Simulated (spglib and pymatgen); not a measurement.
**Cs₂LiTbCl₆: a form to analyse**

```
Cs2LiTbCl6
1.0
    0.00000     5.32315     5.32315
    5.32315     0.00000     5.32315
    5.32315     5.32315     0.00000
Cs Li Tb Cl
2 1 1 6
Direct
  0.75000   0.75000   0.75000
  0.25000   0.25000   0.25000
  0.50000   0.50000   0.50000
  0.00000   0.00000   0.00000
  0.75006   0.24994   0.24994
  0.24994   0.75006   0.75006
  0.24994   0.75006   0.24994
  0.75006   0.24994   0.75006
  0.24994   0.24994   0.75006
  0.75006   0.75006   0.24994
```

Question: Compute the reciprocal basis b1, b2, b3 (a_i·b_j = 2π δ_ij).

Answer: rows in 1/Å:
```
-0.5902   0.5902   0.5902
 0.5902  -0.5902   0.5902
 0.5902   0.5902  -0.5902
```

Zone volume 0.8222 Å⁻³.

Question: Reduce the Γ-centred 6×6×6 Monkhorst–Pack mesh by symmetry and time reversal: how many points are left?

Answer: 16 of 216.

Question: Give a standard band path and its points in this reciprocal basis.

Answer: One answer among several that fit: the path of Hinuma et al. (seekpath, lattice type cF2): Γ–X, X–U, K–Γ, Γ–L, L–W, W–X.

```csv
point,k1,k2,k3
Γ,0.0000,0.0000,0.0000
X,0.5000,0.0000,0.5000
U,0.6250,0.2500,0.6250
K,0.3750,0.3750,0.7500
L,0.5000,0.5000,0.5000
W,0.5000,0.2500,0.7500
```

The structure is the DFT-relaxed one (GGA, GGA+U or r2SCAN) of Materials Project entry mp-1112669. By spglib and pymatgen, symprec 0.01 Å.
